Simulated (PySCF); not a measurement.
Gas-phase reaction: 2 Br₂ + SiH₂ ⇌ SiHBr₃ + HBr

Energies from PySCF, thermal terms from the rigid-rotor harmonic-oscillator model, ideal gas at 1 bar. 'Table' is the NASA 1993 thermochemical table (part measured, part estimated). † marks an energy on the PBE0/def2-TZVP geometry and frequencies; other levels use their own. 6-31G* has spherical d functions here. All species are closed-shell singlets. Br: all electrons, no relativistic terms. The table's entry may be an old estimate for SiH₂, SiHBr₃ (not checked at source).

HF/6-31G* gives ΔH°(298 K) = -650.7 kJ.

Problem. What does PBE/def2-TZVP† give, and where does the table lie?

Solution. PBE/def2-TZVP†: -644.5 kJ. Table: -646.5 kJ.
